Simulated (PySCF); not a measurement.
Gas-phase reaction: 2 WOCl₄ + 2 Cl₂ → 2 WCl₆ + O₂

Computed with PySCF (xtb for GFN2) and rigid-rotor harmonic-oscillator thermochemistry at 1 bar. † marks an energy on the PBE0/def2-TZVP geometry and frequencies; other levels use their own. Open shells (unrestricted): O₂ (multiplicity 3); the rest are closed-shell singlets. GFN2 has no spin-polarisation term. B3LYP is the form with VWN-RPA correlation. W: scalar-relativistic def2 core potential, no spin-orbit coupling.

PBE0/def2-QZVP† gives ΔH°(298 K) = 183 kJ.

What do B3LYP/def2-TZVP†, GFN2-xTB, LDA/def2-TZVP† give?

B3LYP/def2-TZVP†: 211 kJ; GFN2-xTB: 111 kJ; LDA/def2-TZVP†: 108 kJ. For scale, ΔH°(298 K) is 183 kJ at this level, 218 kJ at ωB97M-V/def2-TZVP†, and runs from 85 to 243 kJ over the 17 levels computed.
